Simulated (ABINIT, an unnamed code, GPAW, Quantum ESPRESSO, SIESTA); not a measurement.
## MgC2 (P1, 6 atoms in the cell) computed with different codes at matched settings

Self-consistent single point.

```xyz
6
Lattice="3.9508 0.0000 0.0000 0.0000 3.9508 0.0000 0.0000 0.0000 4.9871" Properties=species:S:1:pos:R:3 pbc="T T T"
Mg     1.9999     1.9768     0.0232
Mg     0.1224     0.0043     2.5183
C      3.4531     3.4518    -0.0551
C      0.4134     0.4679     0.0221
C      2.3824     1.5871     2.4693
C      1.5057     2.3890     2.5029
```

All programs got the same cell, k-point mesh and kind of occupations (in the unnamed code's words: kpoints.mp_grid.grid = 6 6 5; scf.occupations.method = fermi_dirac; scf.occupations.width = 0.02 eV); potentials, basis and cutoffs are each program's usual ones.

| code | model | pressure (GPa) | largest force (eV/Å) | gap on the mesh (eV) | k-points | cutoff |
|---|---|---|---|---|---|---|
| ABINIT | PBEsol, norm-conserving pseudopotentials (PseudoDojo nc-sr-04 PBEsol standard) | -0.34 | 7.142 | 2.316 | 92 | 84 Ry |
| GPAW | PBEsol, GPAW PAW datasets PBEsol (made by gpaw-setup) | – | 7.029 | 2.314 | 92 | 900 eV |
| SIESTA | GGA PBEsol, numerical atomic orbitals DZP, PseudoDojo PBEsol standard norm-conserving potentials (rewritten from UPF to PSML) | 5.28 | 10.756 | 2.425 | 96 | grid 400 Ry |
| Quantum ESPRESSO | PBEsol, GBRV 1.5 ultrasoft (PBESOL) pseudopotentials | -0.32 | 7.433 | 2.307 | 92 | 40 Ry |
| unnamed code | PBEsol, PAW files made with PBE | -0.86 | 6.894 | 2.319 | 92 | default |

Size of the force on each atom (eV/Å): Sizes of forces hide their directions.

| code | Mg1 | Mg2 | C3 | C4 | C5 | C6 |
|---|---|---|---|---|---|---|
| ABINIT | 0.788 | 1.185 | 5.380 | 4.550 | 7.142 | 6.044 |
| GPAW | 0.797 | 1.197 | 5.460 | 4.623 | 7.029 | 5.916 |
| SIESTA | 0.836 | 1.248 | 3.892 | 3.021 | 10.756 | 9.590 |
| Quantum ESPRESSO | 0.785 | 1.174 | 5.348 | 4.523 | 7.433 | 6.345 |
| unnamed code | 0.789 | 1.184 | 5.489 | 4.660 | 6.894 | 5.795 |

A dash marks a value that a program does not give, or that is left out as unsure.

Gaps are read on the mesh.

The spread over the programs that give each value: pressure within 6.14 GPa; largest force within 3.862 eV/Å; gap on the mesh within 0.118 eV.

The starting cell comes from a database of computed structures (which also holds hypothetical and non-ambient phases and stackings), without a prior relaxation at this level. Its atoms were displaced at random from the sites of space group no. 136. On the unnamed code's run: In the base run, forces exceed 1 eV/Å.

**Question.** Why do the programs differ, and what cannot be compared?

**Answer.** Differences of this kind can come from the potentials, where these differ, and from what each basis and cutoff leave unconverged. The zero of total energies and Fermi levels follows the potentials and each program's conventions, so they are not compared here. SIESTA uses small atom-centred bases, whose incompleteness enters pressures, forces and empty levels differently from a plane-wave cutoff. The unnamed code's pressure is given at a fixed set of plane waves, as the other plane-wave codes print theirs; with its correction for the finite basis it is -0.70 GPa. The pressure of GPAW is left out: its cutoff lies under the one at which its stress was checked. The programs reduce the same mesh by symmetry to different extents, which changes the work and not the result. In the pressure, SIESTA (by 5.62) lies more than 1 GPa from the median of the plane-wave programs. In the force vectors, SIESTA (by 3.672), Quantum ESPRESSO (by 0.366) and the unnamed code (by 0.191) lie more than 0.08 eV/Å from the median of the plane-wave programs.

Left out of this page: CP2K (unsound by tests on forces, stress, charge or solver warnings); FLEUR (stopped by limits of time or memory).

The unnamed code is a quantum-chemistry and plane-wave program.

Keys are those of the unnamed code.
